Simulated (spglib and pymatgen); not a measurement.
```cif
data_F16Ni4Sr4
_chemical_formula_sum 'Sr4 Ni4 F16'
_space_group_name_H-M_alt 'Cmc21'
_space_group_IT_number 36
_space_group_name_Hall 'C 2c -2'
_cell_length_a 4.02157
_cell_length_b 14.52413
_cell_length_c 5.64858
_cell_angle_alpha 90.000
_cell_angle_beta 90.000
_cell_angle_gamma 90.000
loop_
_atom_site_label
_atom_site_type_symbol
_atom_site_symmetry_multiplicity
_atom_site_Wyckoff_symbol
_atom_site_fract_x
_atom_site_fract_y
_atom_site_fract_z
_atom_site_occupancy
Sr1 Sr 4 a 0.00000 0.34418 0.12553 1
Ni1 Ni 4 a 0.00000 0.08673 0.17923 1
F1 F 4 a 0.00000 0.16254 0.88845 1
F2 F 4 a 0.00000 0.03494 0.51720 1
F3 F 4 a 0.00000 0.58462 0.19851 1
F4 F 4 a 0.00000 0.20379 0.37500 1
```

Question: With the formal charges Sr +2, Ni +2, F -1, give the electrostatic site potentials and the Ewald energy per formula unit.

Answer: Ewald energy -62.55 eV per SrNiF4 (-6035 kJ/mol). Potentials: Sr (4a) -18.11 V, Ni (4a) -22.28 V, F (4a at 0.000, 0.163, 0.888) 10.52 V, F (4a at 0.000, 0.035, 0.517) 11.69 V, F (4a at 0.000, 0.585, 0.199) 11.44 V, F (4a at 0.000, 0.204, 0.375) 10.66 V (zero of potential: the cell average). This is the point-charge term alone, without repulsion, polarisation or covalency.

Structure: Materials Project mp-1208631, relaxed with DFT. Analysis: spglib and pymatgen, 0.01 Å.
